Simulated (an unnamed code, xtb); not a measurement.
One start, two levels: [C4]+, start arrangement: tetrahedron.

```xyz
4

C      0.2797     0.5930     0.6241
C     -0.1386     0.4353    -0.7890
C     -0.7780    -0.3857     0.2775
C      0.6369    -0.6424    -0.1127
```
Charge +1, spin multiplicity 2.

With GFN2-xTB (xtb) the first stationary point (minimum) lies 526.5 kJ/mol below the start; the atoms rearrange to a network that is planar, 4 bonds (4 C with 2 neighbours); point group D2h.

Task: What does PBE-D3(BJ)/def2-TZVP, unrestricted in the unnamed code give from the same start?

Result: A different structure: the first stationary point (minimum) lies 548.0 kJ/mol below the start; the atoms rearrange to a network that is planar, 5 bonds (2 C with 2 neighbours, 2 C with 3 neighbours); point group D2h.
Bonds (Å): C1–C2 1.691, C1–C3 1.443, C1–C4 1.443, C2–C3 1.443, C2–C4 1.443; angles (°): C2–C1–C3 54.1, C2–C1–C4 54.1, C3–C1–C4 108.3, C1–C2–C3 54.1, C1–C2–C4 54.1, C3–C2–C4 108.3, C1–C3–C2 71.7, C1–C4–C2 71.7. The multiplicity was held at 2; other spin states were not compared, and one may lie lower.
GFN2-xTB: This xTB method has no spin polarisation; the multiplicity only sets the occupations.
PBE-D3(BJ): <S²> = 0.75. Bonds are judged by distance (1.2 times the sum of covalent radii, 1.32 for bridging hydrogen, 1.5 where pieces are held stiffly; atoms across a flat four-ring of two O, N, S or halogen bridges, and doubly bridged s-block atoms, are not joined).
